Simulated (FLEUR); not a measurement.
Worked example: self-consistent single point of MgF₂ (P4_2/mnm, 6 atoms in the cell) in FLEUR.

Method: PBE, all-electron FLAPW (FLEUR), scalar-relativistic valence in FLEUR.

The change in words: lattice scaled by 0.98. Reference geometry:
```
MgF2
1.0
    4.73273     0.00000     0.00000
    0.00000     4.73273     0.00000
    0.00000     0.00000     3.12442
Mg F
2 4
Direct
  0.00000   0.00000   0.00000
  0.50000   0.50000   0.50000
  0.30300   0.30300   0.00000
  0.80300   0.19700   0.50000
  0.19700   0.80300   0.50000
  0.69700   0.69700   0.00000
```

Reference input (self-consistent single point, DFT, PBE, all-electron FLAPW (FLEUR), scalar-relativistic valence): Kmax = 4.3 1/bohr; GmaxXC = 17.2 1/bohr; xcFunctional = pbe; jspins = 1; l_soc = F; mode = hist; fermiSmearingEnergy = 0.00073499 Htr; mesh (inpgen div1-3) = 4 4 6; inpgen gamma flag = true; Gmax = 17.2 1/bohr; numbands = 0; maxIterBroyd = 25. This run's input differs from it in these lines:

```diff
@@ -3,5 +3,5 @@
 &input film=f /
-4.7327280000 0.0000000000 0.0000000000
-0.0000000000 4.7327280000 0.0000000000
-0.0000000000 0.0000000000 3.1244200000
+4.6380730000 0.0000000000 0.0000000000
+0.0000000000 4.6380730000 0.0000000000
+0.0000000000 0.0000000000 3.0619320000
 1.8897261246
@@ -47,5 +47,5 @@
          <bravaisMatrix>
-            <row-1>    8.9435597422259079     0.0000000000000000     0.0000000000000000</row-1>
-            <row-2>    0.0000000000000000     8.9435597422259079     0.0000000000000000</row-2>
-            <row-3>    0.0000000000000000     0.0000000000000000     5.9042980982227320</row-3>
+            <row-1>    8.7646877159018963     0.0000000000000000     0.0000000000000000</row-1>
+            <row-2>    0.0000000000000000     8.7646877159018963     0.0000000000000000</row-2>
+            <row-3>    0.0000000000000000     0.0000000000000000     5.7862128921487272</row-3>
          </bravaisMatrix>
```

The program printed (abridged):

```
 Iteration:     1   Distance:      17.97270481 me/bohr^3
 Iteration:     2   Distance:      15.59147001 me/bohr^3
 Iteration:     3   Distance:       5.84752547 me/bohr^3
 Iteration:     4   Distance:       3.81452798 me/bohr^3
 Iteration:     5   Distance:       0.80752479 me/bohr^3
   [... 6 lines left out ...]
 Iteration:    12   Distance:       0.00028340 me/bohr^3
 Iteration:    13   Distance:       0.00002909 me/bohr^3
 Iteration:    14   Distance:       0.00001753 me/bohr^3
 Iteration:    15   Distance:       0.00000069 me/bohr^3
 Reset of history
 Run finished successfully
 Stop message:
   Structural relaxation: new displacements generated

[file out, last iteration]
             iter=     16
[...]
          total density-effective poten   -1.2105678709E+03
          total charge density-energy d   -7.4793130520E+01
 Updated energy parameters for spin:           1
[...]
 fermi energy and band-weighting factors:

[...]
FERMIE:
          first approx. to ef    (T=0)  :  -0.001443 htr   (energy of the highest occ. eigenvalue)
          number of occ. states  (T=0)  :        576
          first approx. to seigv (T=0)  : -34.410246 htr
          sum of weights of occ. states :  24.000000
          sum of semicore charge        :   0.000000 e
FERHIS:  Fermi-Energy by histogram:
          bandgap                     :   0.266128 htr
   [... lines left out ...]
          charge neutrality (T=0)     :   0.000000    (zero if the highest occ. eigenvalue is "entirely" occupied)
 Direct bandgap for spin            1 :   0.26612831577791501       Htr
 ---->    free energy=                      -800.6748637080 htr
   [... lines left out ...]
      extrapolation for T->0
 ---->    total electron energy=            -800.6748637080 htr
 ***** TOTAL FORCES ON ATOMS *****
 TOTAL FORCE FOR ATOM TYPE=  1  X=  0.000   Y=  0.000   Z=  0.000
                       FX_TOT= 0.000000 FY_TOT= 0.000000 FZ_TOT= 0.000000
 TOTAL FORCE FOR ATOM TYPE=  2  X=  2.656   Y=  2.656   Z=  0.000
                       FX_TOT=-0.000092 FY_TOT=-0.000092 FZ_TOT= 0.000000
```

The run converged in 15 iterations. FLEUR gives forces in its relaxation mode, with a further iteration, so its stop message speaks of a relaxation. Against the reference run the free energy rises by 2.5 meV/atom, the largest force goes from 0.077 to 0.007 eV/Å and the gap on the mesh goes from 6.816 to 7.242 eV.

The starting cell has typed, rounded lattice constants, without a prior relaxation at this level. Its lattice was rescaled by a random factor within 2.5 % of one. For this run, on top of that: lattice scaled by 0.98. Values depend on the basis (sphere radii, cutoffs, local orbitals), which need not be converged.

Cost on one core of a shared machine: roughly 2 min.
